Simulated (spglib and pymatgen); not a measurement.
```yaml
crystal:
  lattice:
    - [4.85835, 2.80497, 2.59056]
    - [-4.85835, 2.80497, 2.59056]
    - [0.00000, -5.60993, 2.59056]
  atoms:
    - { symbol: La, position: [0.00000, 0.00000, 0.00000] }
    - { symbol: Fe, position: [0.44850, 0.55149, 0.00000] }
    - { symbol: Fe, position: [0.00000, 0.44850, 0.55149] }
    - { symbol: Fe, position: [0.55149, 0.00000, 0.44850] }
    - { symbol: B, position: [0.05470, 0.94530, 0.50000] }
    - { symbol: B, position: [0.50000, 0.05470, 0.94530] }
    - { symbol: B, position: [0.94530, 0.50000, 0.05470] }
    - { symbol: B, position: [0.50000, 0.50000, 0.50000] }
    - { symbol: O, position: [0.21323, 0.97099, 0.37707] }
    - { symbol: O, position: [0.37707, 0.21323, 0.97099] }
    - { symbol: O, position: [0.97099, 0.37707, 0.21323] }
    - { symbol: O, position: [0.62293, 0.02901, 0.78677] }
    - { symbol: O, position: [0.02901, 0.78677, 0.62293] }
    - { symbol: O, position: [0.78677, 0.62293, 0.02901] }
    - { symbol: O, position: [0.35674, 0.50000, 0.64326] }
    - { symbol: O, position: [0.64326, 0.35674, 0.50000] }
    - { symbol: O, position: [0.50000, 0.64326, 0.35674] }
    - { symbol: O, position: [0.08867, 0.50000, 0.91133] }
    - { symbol: O, position: [0.91133, 0.08867, 0.50000] }
    - { symbol: O, position: [0.50000, 0.91133, 0.08867] }
```

**Question.** Compute the reciprocal basis b1, b2, b3 (a_i·b_j = 2π δ_ij).

**Answer.** rows in 1/Å:
```
 0.6466   0.3733   0.8085
-0.6466   0.3733   0.8085
 0.0000  -0.7467   0.8085
```

Zone volume 1.171 Å⁻³.

**Question.** Reduce the Γ-centred 4×4×4 Monkhorst–Pack mesh by symmetry and time reversal: how many points are left?

**Answer.** 13 of 64.

Coordinates from mp-22252 of the Materials Project (computed, not measured). (spglib and pymatgen; tolerance 0.01 Å.)
